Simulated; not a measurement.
# Y2NO2 MXene monolayer in a perpendicular field, part 3 of 4

Wanted: the out-of-plane response of the Y2NO2 MXene monolayer. A positive field points along +c.

Plane-wave DFT, PBE-D3(BJ), built-in PAW (set soft_1); PAW set soft_1 (the session's first sound run).

So far. Step 8 (Single point, field -0.25 V/Å): The dipole is -0.0847 e·Å. Step 9 (Response, atoms held): The induced dipole is that of a conductor 5.69 Å thick.

## (10) Field on, atoms free, field 0.1 V/Å

This step: plane-wave DFT, PBE-D3(BJ), built-in PAW (set soft_1); PAW set soft_1.

Now the atoms may follow the field. A weak field makes forces of meV/Å to tens of meV/Å, so the force tolerance is set well below the usual one.

File input.yaml:

```yaml
crystal:
  lattice:
    - [3.526645476, 0.0, 0.0]
    - [-1.763322738, 3.0541645724, 0.0]
    - [0.0, 0.0, 22.5979764978]
  atoms:
    - { symbol: O, position: [0.3333333333, 0.6666666667, 0.3982657474] }
    - { symbol: "Y", position: [0.6666666667, 0.3333333333, 0.4323790872] }
    - { symbol: "N", position: [0.0, 0.0, 0.5] }
    - { symbol: "Y", position: [0.3333333333, 0.6666666667, 0.5676209128] }
    - { symbol: O, position: [0.6666666667, 0.3333333333, 0.6017342526] }
kpoints:
  mp_grid: { grid: [12, 12, 1] }
hamiltonian:
  xc: pbe
  dispersion: d3bj
  pseudopotentials: { kind: paw, paw: { folder: soft_1 } }
scf:
  occupations: { method: fermi_dirac, width: 0.05 }
  convergence: { dr2_threshold: 1.0e-10 }
efield:
  axis: 3
  dipole_correction: true
  ramp_position: 0.9482
  ramp_width: 0.1036
  amplitude: 0.1
relax:
  f_tol: 0.001
  max_steps: 60
output:
  write_potential: true
  write_density: true
  volumetric_format: npy
```

Command:

```
dft run input.yaml --threads 4 --pin off --max-ram 6144MiB --backend cpu --events-out ev --progress --plain --runs-dir out
```

Numbers of over 12 decimals in the logs are rounded to 6 here.

What it wrote:

```text
[...]
Crystal: 5 atoms, lattice volume = 243.402 Å³
Basis set: ecut = 420 eV, 4713 PW (Γ), exchange–correlation on 48×48×320 points (8 copies of the dense FFT grid, shifted against one another)
Bands: 25, of which v1, the nominal top of the filled ones, is band 20 counted from 1 (19 counted from 0)
Symmetry: 6 space group operations
k-points: 19 of 144 (time reversal used)
[...]
SCF iter   1: F=—  HF=-9229.230858 eV  |F-HF|=—  |Δ(HF+E_count)|=         —  Δρ=8.54e-2  dr2=2.09e1  ethr=3.10e-3  p=0.041 e·Å  D=3.08e-2 V/Å  ΔV_dip=-0.70 eV  dr2_dipole=4.92e-4  V_vac-E_F(+/−)=12.56/11.30 eV  ⟨swp⟩=7.3  Hψ=2555  notcnv=0
[...]
SCF iter  15: F=-9223.661424 eV  HF=-9223.661424 eV  |F-HF|=1.29e-10  |Δ(HF+E_count)|=  7.82e-11  Δρ=5.97e-8  dr2=1.42e-11  ethr=1.00e-12  p=0.034 e·Å  D=2.52e-2 V/Å  ΔV_dip=-0.57 eV  dr2_dipole=2.71e-12  V_vac-E_F(+/−)=7.18/5.80 eV  ⟨swp⟩=6.0  Hψ=2591  notcnv=0
SCF 1 converged in 15 iterations: F = -9223.661424 eV  dr2 = 1.42e-11
[...]
relax step   1: F+E_penalty+E_count = -9223.66142437 eV  Δ(F+E_penalty+E_count) = +0.000e0 eV  max|allowed force component| = 3.989e-2 eV/Å  Δτ_max = 0.0000 Å  (15 SCF iters, accepted)
[...]
SCF iter  10: F=-9223.661619 eV  HF=-9223.661619 eV  |F-HF|=5.17e-10  |Δ(HF+E_count)|=  6.88e-10  Δρ=1.08e-7  dr2=5.25e-11  ethr=1.00e-12  p=0.038 e·Å  D=2.83e-2 V/Å  ΔV_dip=-0.64 eV  dr2_dipole=3.76e-12  V_vac-E_F(+/−)=7.14/5.83 eV  ⟨swp⟩=6.8  Hψ=2328  notcnv=0
SCF 2 converged in 10 iterations: F = -9223.661619 eV  dr2 = 5.25e-11
[...]
relax step   2: F+E_penalty+E_count = -9223.66161866 eV  Δ(F+E_penalty+E_count) = -1.943e-4 eV  max|allowed force component| = 1.341e-2 eV/Å  Δτ_max = 0.0033 Å  (10 SCF iters, accepted)
SCF iter   1: F=—  HF=-9223.661590 eV  |F-HF|=—  |Δ(HF+E_count)|=         —  Δρ=2.47e-4  dr2=4.15e-4  ethr=6.85e-6  p=0.038 e·Å  D=2.83e-2 V/Å  ΔV_dip=-0.64 eV  dr2_dipole=1.39e-5  V_vac-E_F(+/−)=7.15/5.83 eV  ⟨swp⟩=2.4  Hψ=915  notcnv=0  defer=20
[...]
SCF iter  11: F=-9223.661535 eV  HF=-9223.661535 eV  |F-HF|=5.09e-11  |Δ(HF+E_count)|=   3.36e-9  Δρ=4.51e-8  dr2=4.32e-12  ethr=1.00e-12  p=0.039 e·Å  D=2.87e-2 V/Å  ΔV_dip=-0.65 eV  dr2_dipole=9.77e-14  V_vac-E_F(+/−)=7.14/5.84 eV  ⟨swp⟩=7.0  Hψ=2494  notcnv=0
SCF 3 converged in 11 iterations: F = -9223.661535 eV  dr2 = 4.32e-12
relax step   3: F+E_penalty+E_count = -9223.66153497 eV  Δ(F+E_penalty+E_count) = +8.369e-5 eV  max|allowed force component| = 3.867e-2 eV/Å  Δτ_max = 0.0051 Å  (11 SCF iters, rejected (line search))
SCF iter   1: F=—  HF=-9223.661631 eV  |F-HF|=—  |Δ(HF+E_count)|=         —  Δρ=1.91e-4  dr2=2.37e-4  ethr=5.96e-6  p=0.039 e·Å  D=2.87e-2 V/Å  ΔV_dip=-0.65 eV  dr2_dipole=9.85e-6  V_vac-E_F(+/−)=7.14/5.83 eV  ⟨swp⟩=2.0  Hψ=837  notcnv=0  defer=19
[...]
SCF iter  11: F=-9223.661631 eV  HF=-9223.661631 eV  |F-HF|=5.82e-11  |Δ(HF+E_count)|=   1.22e-9  Δρ=3.49e-8  dr2=2.75e-12  ethr=1.00e-12  p=0.038 e·Å  D=2.82e-2 V/Å  ΔV_dip=-0.64 eV  dr2_dipole=5.27e-14  V_vac-E_F(+/−)=7.15/5.83 eV  ⟨swp⟩=7.0  Hψ=2435  notcnv=0
SCF 4 converged in 11 iterations: F = -9223.661631 eV  dr2 = 2.75e-12
relax step   4: F+E_penalty+E_count = -9223.66163089 eV  Δ(F+E_penalty+E_count) = -1.223e-5 eV  max|allowed force component| = 1.519e-4 eV/Å  Δτ_max = 0.0013 Å  (11 SCF iters, accepted)
[...]
the search or the solves at the SCF's close seem to have found levels that the self-consistency loop had missed (the run counts 1). By its estimate they hold under 1e-12 electrons; where the run keeps them, the occupations were computed again with them
[...]
SCF converged after 11 iterations
Free energy (F): -9223.661631 eV
[...]
Internal energy: -9223.626542 eV  (E = F + TS)
E sigma→0 (E₀):  -9223.644086 eV
Entropy (-TS):   -0.035089 eV (-7.018 meV/atom)
Fermi energy:    -1.962778 eV
Dipole field:    D = 0.028243 V/Å  (p = 0.037991 e·Å, saw-weighted, corrected)
Work function:   not extracted (applied field tilts the vacuum); planar V_es + V_field profile in the machine report
[...]
--- Forces (eV/Å), atoms counted from 1 ---
  atom   1  O      0.00000000    -0.00000000     0.00011164
  atom   2  Y      0.00000000     0.00000000     0.00004811
  atom   3  N      0.00000000    -0.00000000     0.00005742
  atom   4  Y      0.00000000     0.00000000    -0.00006633
  atom   5  O     -0.00000000     0.00000000    -0.00015218
  max |Σ_I F_I| component: 1.34e-6 eV/Å
--- Band table (eV; the first three rows and the last of 19) ---
  k-point 0: bands = [... 16 lower, -3.6279, -2.1365, -1.5187, -1.5187, 2.7054, 3.4341, 3.5435, 3.5435, ... 1 higher]
  k-point 1: bands = [... 16 lower, -3.5993, -2.0420, -1.7567, -1.5973, 2.7733, 3.4680, 3.5699, 3.6872, ... 1 higher]
  k-point 2: bands = [... 16 lower, -3.5400, -2.2763, -1.8618, -1.7861, 2.7266, 3.6576, 3.7190, 3.9574, ... 1 higher]
  k-point 18: bands = [... 16 lower, -3.3346, -2.8835, -2.3680, -2.3437, 3.0357, 3.9093, 3.9387, 4.0247, ... 1 higher]
--- Relaxed structure (4 steps of the walk, 3 accepted, 0 SCFs on fresh bases) ---
  F+E_penalty+E_count = -9223.66163089 eV   max|allowed force component| = 1.519e-4 eV/Å
  atoms:
    - { symbol: O, position: [0.333333, 0.666667, 0.398152] }
    - { symbol: Y, position: [0.666667, 0.333333, 0.432505] }
    - { symbol: N, position: [0, 0, 0.499950] }
    - { symbol: Y, position: [0.333333, 0.666667, 0.567758] }
    - { symbol: O, position: [0.666667, 0.333333, 0.601636] }
```

Run time: 10 s. Hardware: 4 threads of Arm Neoverse V2, shared host; peak memory 0.5 GiB.

No atom moved by 0.005 Å in the relaxation.

This step gave:

* energy at zero smearing: -9223.6441 eV
* dipole along the normal: 0.03799 e·Å

The relaxation took 4 steps and lowered the energy by 2.1e-4 eV; the largest force on the free atoms ends at 1.5e-4 eV/Å.

The dipole is 0.0380 e·Å.

## (11) Relaxing in the field, field -0.1 V/Å

The opposite sign, again from the field-free geometry; the difference of the two cancels what relaxes without a field.

input.yaml, as its differences from that of step 10:

```diff
@@ -25,3 +25,3 @@
   ramp_width: 0.1036
-  amplitude: 0.1
+  amplitude: -0.1
 relax:
```

What it wrote:

```text
[...]
Crystal: 5 atoms, lattice volume = 243.402 Å³
Basis set: ecut = 420 eV, 4713 PW (Γ), exchange–correlation on 48×48×320 points (8 copies of the dense FFT grid, shifted against one another)
Bands: 25, of which v1, the nominal top of the filled ones, is band 20 counted from 1 (19 counted from 0)
Symmetry: 6 space group operations
k-points: 19 of 144 (time reversal used)
[...]
--- Relaxed structure (4 steps of the walk, 3 accepted, 0 SCFs on fresh bases) ---
  F+E_penalty+E_count = -9223.66163089 eV   max|allowed force component| = 1.519e-4 eV/Å
  atoms:
    - { symbol: O, position: [0.333333, 0.666667, 0.398364] }
    - { symbol: Y, position: [0.666667, 0.333333, 0.432242] }
    - { symbol: N, position: [0, 0, 0.500050] }
    - { symbol: Y, position: [0.333333, 0.666667, 0.567495] }
    - { symbol: O, position: [0.666667, 0.333333, 0.601848] }
[key lines of the parts left out:]
SCF converged after 11 iterations
Free energy (F): -9223.661631 eV
Fermi energy:    -1.962778 eV
Dipole field:    D = -0.028243 V/Å  (p = -0.037991 e·Å, saw-weighted, corrected)
```

Run time: 10 s. Hardware: 4 threads; peak memory 0.5 GiB; 40 s of CPU time.

Hardly anything moved in the relaxation; the energy changed by under 0.2 meV an atom.

This step gave:

- dipole along the normal: -0.03799 e·Å

The relaxation took 4 steps and lowered the energy by 2.1e-4 eV; the largest force on the free atoms ends at 1.5e-4 eV/Å.

The dipole is -0.0380 e·Å.

## (12) Response, atoms relaxed

This step: plane-wave DFT, PBE-D3(BJ), built-in PAW (set soft_1); response to a field along the normal, atoms relaxed; PAW set soft_1.

The same analysis on the two relaxed runs holds the ionic part too; their mesh is coarser, so small differences from the held value can come from that.

This step gave:

```
equivalent conductor thickness p/(ε₀AE) : 6.382 Å
```

Table of dipole of the cell by applied field:

| applied field (V/Å) | dipole of the cell (e·Å) |
| --- | --- |
| -0.1000 | -0.0380 |
| 0.1000 | 0.0380 |

Local field over the applied field, running mean. From the potentials at -0.1 and 0.1 V/Å; running mean over 2.5 Å. The local field over applied field by z:

| z (Å) | local field over applied field |
| --- | --- |
| 4.10 | 1.000 |
| 4.52 | 1.000 |
| 4.94 | 0.999 |
| 5.23 | 0.998 |
| 5.65 | 0.994 |
| 6.07 | 0.985 |
| 6.50 | 0.960 |
| 6.78 | 0.924 |
| 7.20 | 0.772 |
| 7.63 | 0.791 |
| 8.05 | 0.751 |
| 8.33 | 0.551 |
| 8.76 | 0.140 |
| 9.18 | -0.105 |
| 9.60 | -0.0539 |
| 9.89 | -0.0181 |
| 10.31 | -0.108 |
| 10.73 | 0.0404 |
| 11.16 | 0.273 |
| 11.44 | 0.273 |
| 11.86 | 0.0404 |
| 12.29 | -0.108 |
| 12.71 | -0.0181 |
| 12.99 | -0.0539 |
| 13.42 | -0.105 |
| 13.84 | 0.140 |
| 14.27 | 0.551 |
| 14.55 | 0.751 |
| 14.97 | 0.791 |
| 15.39 | 0.772 |
| 15.82 | 0.924 |
| 16.10 | 0.960 |
| 16.52 | 0.985 |
| 16.95 | 0.994 |
| 17.37 | 0.998 |
| 17.65 | 0.999 |
| 18.08 | 1.000 |
| 18.50 | 1.000 |

Electrons, planar mean, per unit field. The induced electron density by z:

z (Å), induced electron density (e/Å³ per V/Å) and a bar from the least value:
```
      5.0     0.0000 ###############
      5.5     0.0000 ###############
      6.0     0.0001 ###############
      6.5     0.0002 ###############
      7.0     0.0005 ###############
      7.5     0.0016 ################
      8.0     0.0054 #################
      8.5     0.0194 #######################
      9.0    -0.0207 ######
      9.5    -0.0354 
     10.0     0.0088 ###################
     10.5     0.0261 ##########################
     11.0     0.0100 ###################
     11.5    -0.0068 ############
     12.0    -0.0222 ######
     12.5    -0.0172 ########
     13.0     0.0242 #########################
     13.5     0.0357 ##############################
     14.0    -0.0217 ######
     14.5    -0.0071 ############
     15.0    -0.0020 ##############
     15.5    -0.0007 ###############
     16.0    -0.0002 ###############
     16.5    -0.0001 ###############
     17.0     0.0000 ###############
     17.5     0.0000 ###############
     18.0     0.0000 ###############
```

The induced dipole is that of a conductor 6.38 Å thick.

## (13) With spin-orbit coupling, k-mesh 12×12×1

This step: plane-wave DFT, PBE, fully relativistic PAW with spin-orbit coupling; PAW set soft_1.

Heavy atoms split their bands by spin-orbit coupling, so this run uses fully relativistic files and two-component states.

input.yaml, the sections that differ from step 11:

```yaml
kpoints:
  mp_grid: { grid: [12, 12, 1] }
  band_path:
    path: [[0, 0, 0], [0.5, 0, 0], [0.33333333, 0.33333333, 0], [0, 0, 0]]
    npoints: 16
hamiltonian:
  xc: pbe
  pseudopotentials: { kind: paw_fr, paw: { folder: soft_1 } }
magnetization:
  noncollinear: true
  spin_orbit: true
scf:
  occupations: { method: fermi_dirac, width: 0.05 }
  convergence: { dr2_threshold: 1.0e-09 }
efield:
  axis: 3
  dipole_correction: true
  ramp_position: 0.97
  ramp_width: 0.06
  amplitude: 0
# crystal, output: as in step 11
# relax: removed
```

What it wrote:

```text
[...]
non-collinear run that drives no moment, with spin-orbit: no starting moment large enough to seed its density (crystal.atoms[].spin), no starting occupations that ask for one, no magnetisation constraint and no magnetic field, so the semilocal B_xc is pinned to zero
Crystal: 5 atoms, lattice volume = 243.402 Å³
Basis set: ecut = 420 eV, 4713 PW (Γ)
Bands: 50, of which v1, the nominal top of the filled ones, is band 39 counted from 1 (38 counted from 0)
Symmetry: 6 space group operations + 6 with time reversal
k-points: 19 of 144 (time reversal used)
Projection manifold: j_resolved (fully-relativistic pseudo-atomic orbitals)
[...]
SCF iter   1: F=—  HF=-9229.867993 eV  |F-HF|=—  |Δ(HF+E_count)|=         —  Δρ=8.55e-2  dr2=2.09e1  dr2_m=0.00e0 (ungated)  ethr=3.10e-3  |M|=0.00e0 ∫|m|=0.00e0 μB  |m|>n=0.0e0 m-floor=0.0e0 τ_xc=0.0e0  β_m=1.00  p=0.000 e·Å  D=2.68e-14 V/Å  ΔV_dip=-0.00 eV  dr2_dipole=5.25e-9  V_vac-E_F(+/−)=11.97/11.97 eV  ⟨swp⟩=7.0  Hψ=5137  notcnv=0  defer=38
[...]
spin=Noncollinear: LDOS preconditioning applied to the charge; magnetization (m_x, m_y, m_z) channels mix plain (no charge-response kernel on spin).
SCF iter   2: F=—  HF=-9225.016207 eV  |F-HF|=—  |Δ(HF+E_count)|=    4.85e0  Δρ=4.15e-2  dr2=3.93e0  dr2_m=0.00e0 (ungated)  ethr=3.10e-3  |M|=0.00e0 ∫|m|=0.00e0 μB  |m|>n=0.0e0 m-floor=0.0e0 τ_xc=0.0e0  β_m=0.87  p=-0.000 e·Å  D=-2.17e-5 V/Å  ΔV_dip=0.00 eV  dr2_dipole=1.12e-8  V_vac-E_F(+/−)=4.24/4.24 eV  ⟨swp⟩=10.3  Hψ=4079  notcnv=0  defer=62
[...]
SCF iter  12: F=-9224.295471 eV  HF=-9224.295471 eV  |F-HF|=9.06e-10  |Δ(HF+E_count)|=   4.68e-9  Δρ=3.46e-7  dr2=1.66e-10  dr2_m=0.00e0 (ungated)  ethr=2.56e-12  |M|=0.00e0 ∫|m|=0.00e0 μB  |m|>n=0.0e0 m-floor=0.0e0 τ_xc=0.0e0  p=-0.000 e·Å  D=-1.65e-8 V/Å  ΔV_dip=0.00 eV  dr2_dipole=3.18e-14  V_vac-E_F(+/−)=6.52/6.52 eV  ⟨swp⟩=16.4  Hψ=5222  notcnv=0
SCF 1 converged in 12 iterations: F = -9224.295471 eV  dr2 = 1.66e-10
[...]
SCF converged after 12 iterations
Magnetization: |M| = 0.0000 μB,  M = (+0.0000, +0.0000, +0.0000) μB
Absolute magnetization: 0.0000 μB (∫|m|)
  site 0: m = (+0.0000, +0.0000, +0.0000) μB, |m| = 0.0000 μB  (R = 0.90 Å)
  site 1: m = (+0.0000, +0.0000, +0.0000) μB, |m| = 0.0000 μB  (R = 0.90 Å)
  site 2: m = (+0.0000, +0.0000, +0.0000) μB, |m| = 0.0000 μB  (R = 1.05 Å)
  site 3: m = (+0.0000, +0.0000, +0.0000) μB, |m| = 0.0000 μB  (R = 0.90 Å)
  site 4: m = (+0.0000, +0.0000, +0.0000) μB, |m| = 0.0000 μB  (R = 0.90 Å)
Free energy (F): -9224.295471 eV
[...]
Internal energy: -9224.260240 eV  (E = F + TS)
E sigma→0 (E₀):  -9224.277855 eV
Entropy (-TS):   -0.035231 eV (-7.046 meV/atom)
Fermi energy:    -1.961709 eV
Dipole field:    D = 0.000000 V/Å  (p = 0.000000 e·Å, saw-weighted, corrected)
Work function:   Φ+ = 6.5239 eV   Φ− = 6.5239 eV
[...]
--- Band table (eV; the first three rows and the last of 19) ---
  k-point 0: bands = [... 35 lower, -2.1363, -1.5370, -1.5370, -1.4998, -1.4998, 2.7086, 2.7086, 3.4738, ... 7 higher]
  k-point 1: bands = [... 35 lower, -2.0420, -1.7579, -1.7579, -1.5952, -1.5952, 2.7753, 2.7753, 3.5093, ... 7 higher]
  k-point 2: bands = [... 35 lower, -2.2765, -1.8628, -1.8628, -1.7839, -1.7839, 2.7276, 2.7276, 3.6733, ... 7 higher]
  k-point 18: bands = [... 35 lower, -2.8808, -2.3555, -2.3555, -2.3539, -2.3539, 3.0362, 3.0362, 3.9220, ... 7 higher]
```

It took 41 s on 4 threads; peak memory 1.4 GiB.

This step gave:

```yaml
energy_at_zero_smearing: -9224.2779 eV
work_function_upper_face: 6.524 eV
dipole_along_the_normal: 2.70e-7 e·Å
```

Electronic bands along the path, in eV, zero at the Fermi level:

| point | band 33 | band 34 | band 35 | band 36 | band 37 | band 38 | band 39 | band 40 |
| --- | --- | --- | --- | --- | --- | --- | --- | --- |
| Γ | -1.67 | -1.67 | -0.17 | -0.17 | 0.42 | 0.42 | 0.46 | 0.46 |
| halfway | -1.49 | -1.49 | -0.61 | -0.61 | -0.03 | -0.03 | 0.09 | 0.09 |
| M | -1.03 | -1.03 | -0.71 | -0.71 | -0.30 | -0.30 | -0.20 | -0.20 |
| halfway | -1.31 | -1.31 | -0.75 | -0.75 | -0.36 | -0.36 | -0.28 | -0.28 |
| K | -1.36 | -1.36 | -0.92 | -0.92 | -0.39 | -0.39 | -0.39 | -0.39 |
| halfway | -1.59 | -1.59 | -0.53 | -0.53 | -0.23 | -0.23 | 0.06 | 0.06 |
| Γ | -1.67 | -1.67 | -0.17 | -0.17 | 0.42 | 0.42 | 0.46 | 0.46 |

The work function of the upper face is 6.52 eV.

## (14) With spin-orbit coupling, k-mesh 12×12×1, field -0.2 V/Å

The same in a field along the normal.

input.yaml, as its differences from that of step 13:

```diff
@@ -13,5 +13,3 @@
   mp_grid: { grid: [12, 12, 1] }
-  band_path:
-    path: [[0, 0, 0], [0.5, 0, 0], [0.33333333, 0.33333333, 0], [0, 0, 0]]
-    npoints: 16
+  band_path: { path: [[0, 0, 0], [0.12, 0, 0]], npoints: 24 }
 hamiltonian:
@@ -28,5 +26,5 @@
   dipole_correction: true
-  ramp_position: 0.97
-  ramp_width: 0.06
-  amplitude: 0
+  ramp_position: 0.9482
+  ramp_width: 0.1036
+  amplitude: -0.2
 output:
```

What it wrote:

```text
[...]
Crystal: 5 atoms, lattice volume = 243.402 Å³
Basis set: ecut = 420 eV, 4713 PW (Γ)
Bands: 50, of which v1, the nominal top of the filled ones, is band 39 counted from 1 (38 counted from 0)
Symmetry: 6 space group operations + 6 with time reversal
k-points: 19 of 144 (time reversal used)
[...]
k-point 1: bands = [... 35 lower, -2.0424, -1.7588, -1.7586, -1.5960, -1.5960, 2.7586, 2.7592, 3.3098, ... 7 higher]
  k-point 2: bands = [... 35 lower, -2.2772, -1.8634, -1.8634, -1.7847, -1.7847, 2.7219, 2.7238, 3.5186, ... 7 higher]
  k-point 18: bands = [... 35 lower, -2.8805, -2.3739, -2.3730, -2.3377, -2.3355, 3.0315, 3.0354, 3.8760, ... 7 higher]
[key lines of the parts left out:]
SCF converged after 14 iterations
Magnetization: |M| = 0.0000 μB,  M = (+0.0000, +0.0000, +0.0000) μB
Free energy (F): -9224.302243 eV
Fermi energy:    -1.962349 eV
Dipole field:    D = -0.050366 V/Å  (p = -0.067748 e·Å, saw-weighted, corrected)
```

Run time: 34 s. Hardware: 4 threads; peak memory 1.4 GiB; 2.2 min of CPU time.

This step gave:

- energy at zero smearing: -9224.2846 eV
- dipole along the normal: -0.06775 e·Å

The dipole is -0.0677 e·Å.

[end of part 3 of 4]

[Logs are printed without paths, hosts, clocks, repeated set-up lines and the standing remarks that a program may print on its own settings, such as how far it seeks lower states.]

[Hosts, paths, dates, database ids (printed as entryN), source tags and the programs' standing remarks are cut or masked in the printed files.]

[Maps of the electrostatic potential energy from the program leave out the sawtooth potential of an applied field or a dipole correction, so their vacuum need not be flat; planar profiles and work functions include it.]
